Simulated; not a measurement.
**Whose spectrum is this?**

Method: r2SCAN, independent particles, without spin-orbit coupling, line width 0.05 eV (Gaussian); metals get a typed carrier damping. The response is along the first axis of the cell.

| E (eV) | absorbance (%) |
| --- | --- |
| 0.50 | 5.65 |
| 0.75 | 3.86 |
| 1.00 | 3.73 |
| 1.25 | 4.22 |
| 1.50 | 10.62 |
| 1.75 | 7.83 |
| 2.00 | 9.42 |
| 2.25 | 12.08 |
| 2.50 | 16.99 |
| 2.75 | 22.59 |
| 3.00 | 18.94 |
| 3.25 | 23.34 |
| 3.50 | 24.52 |
| 3.75 | 16.71 |
| 4.00 | 16.96 |
| 4.25 | 19.78 |
| 4.50 | 20.83 |
| 4.75 | 18.35 |
| 5.00 | 15.76 |
| 5.25 | 15.39 |
| 5.50 | 15.64 |
| 5.75 | 18.08 |
| 6.00 | 12.74 |
| 6.25 | 15.04 |
| 6.50 | 12.36 |
| 6.75 | 12.44 |
| 7.00 | 14.13 |
| 7.25 | 11.40 |
| 7.50 | 14.08 |
| 7.75 | 16.27 |
| 8.00 | 14.40 |
| 8.25 | 20.68 |
| 8.50 | 21.67 |
| 8.75 | 21.08 |
| 9.00 | 20.15 |
| 9.25 | 17.19 |
| 9.50 | 15.35 |
| 9.75 | 14.47 |
| 10.00 | 13.20 |
| 10.25 | 11.29 |
| 10.50 | 11.17 |
| 10.75 | 8.96 |
| 11.00 | 8.56 |
| 11.25 | 7.52 |
| 11.50 | 6.68 |
| 11.75 | 6.77 |
| 12.00 | 5.95 |

Question: All candidates were run at this level. Which one is shown?
A. NbTeN sheet (P4/nmm)
B. CdHBrO sheet (P3m1)
C. BaPb2N2 sheet (P-3m1)
D. NiTe2 sheet (P-3m1)

Answer: A. NbTeN sheet (P4/nmm): a metal, with a Drude term, main peak of the conductivity above 1 eV at 3.50 eV. The others: NiTe2 sheet (P-3m1), a metal, with a Drude term, main peak of the conductivity above 1 eV at 1.11 eV; BaPb2N2 sheet (P-3m1), least direct gap 1.54 eV, static polarisability 6.80 Å, strongest peak along the first axis at 4.30 eV; CdHBrO sheet (P3m1), least direct gap 2.33 eV, static polarisability 1.28 Å, strongest peak along the first axis at 11.16 eV.

Note: cells built here by substitution need not match a known phase.

Measured cost of this study's runs, whether or not they are used above, on shared hosts:

| run | level | formula | atoms | k-mesh | cutoff | dense mesh | hardware | wall time |
| --- | --- | --- | --- | --- | --- | --- | --- | --- |
| cell relaxation | PBE | NbTeN | 6 | 8×8×1 | 420 eV | – | 4 threads of Intel Xeon Platinum 8488C (Sapphire Rapids) | 18 s |
| SCF and bands | PBE | NbTeN | 6 | 8×8×1 | 420 eV | – | 4 threads of Intel Xeon Platinum 8488C (Sapphire Rapids) | 4.8 s |
| SCF and optical response | r2SCAN | NbTeN | 6 | 10×10×1 | 500 eV | 14×14×1 | 4 threads of Intel Xeon Platinum 8488C (Sapphire Rapids) | 70 s |
| cell relaxation | PBE, spin-polarised | NiTe2 | 3 | 8×8×1 | 420 eV | – | 4 threads of Intel Xeon 6975P-C (Granite Rapids) | 38 s |
| SCF and bands | PBE, spin-polarised | NiTe2 | 3 | 8×8×1 | 420 eV | – | 4 threads of Intel Xeon 6975P-C (Granite Rapids) | 6.5 s |
| SCF and optical response | r2SCAN | NiTe2 | 3 | 11×11×1 | 500 eV | 21×21×1 | 4 threads of Intel Xeon 6975P-C (Granite Rapids) | 97 s |
| cell relaxation | PBE | BaPb2N2 | 5 | 8×8×1 | 420 eV | – | 4 threads of Intel Xeon Platinum 8259CL at 2.50GHz (Skylake/Cascade Lake) | 20 s |
| SCF and bands | PBE | BaPb2N2 | 5 | 8×8×1 | 420 eV | – | 4 threads of Intel Xeon Platinum 8259CL at 2.50GHz (Skylake/Cascade Lake) | 10 s |
| SCF and optical response | r2SCAN | BaPb2N2 | 5 | 8×8×1 | 500 eV | 12×12×1 | 4 threads of Intel Xeon Platinum 8259CL at 2.50GHz (Skylake/Cascade Lake) | 56 s |
| cell relaxation | PBE | CdHBrO | 4 | 8×8×1 | 420 eV | – | 4 threads of Arm Neoverse V2 | 10 s |
| SCF and bands | PBE | CdHBrO | 4 | 8×8×1 | 420 eV | – | 4 threads of Arm Neoverse V2 | 8.1 s |
| SCF and optical response | r2SCAN | CdHBrO | 4 | 8×8×1 | 500 eV | 15×15×1 | 4 threads of Arm Neoverse V2 | 100 s |
